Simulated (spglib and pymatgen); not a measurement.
# Li$_{2}$Mg in P-62m

Space group P-62m (No. 189); a = b = 5.2965 Å, c = 5.0627 Å, α = β = 90.00°, γ = 120.00°

| atom | site | symmetry | x | y | z |
|---|---|---|---|---|---|
| Li | 3f | m2m | 0.3331 | 0.3331 | 0.0000 |
| Li | 1b | -62m | 0.0000 | 0.0000 | 0.5000 |
| Mg | 2d | -6.. | 0.3333 | 0.6667 | 0.5000 |

In the conventional cell, repeated periodically, the Mg atom at (0.3333, 0.6667, 0.5000) of the first cell is replaced by Sc; no atom relaxes.

Q: Give the symmetry of the changed crystal and its independent sites.

A: Hexagonal, point group -6 (order 6, from 12), Pearson symbol hP6. Sites in one of the equivalent settings:

Space group P-6 (No. 174); a = b = 5.296 Å, c = 5.063 Å, α = β = 90.00°, γ = 120.00°

```tsv
atom	site	symmetry	x	y	z
Li	3j	m..	0.3331	0.3331	0.0000
Li	1b	-6..	0.0000	0.0000	0.5000
Mg	1f	-6..	0.6667	0.3333	0.5000
Sc	1d	-6..	0.3333	0.6667	0.5000
```

The structure is the DFT-relaxed one (GGA, GGA+U or r2SCAN) of Materials Project entry mp-1094576. Analysis: spglib and pymatgen, 0.01 Å.
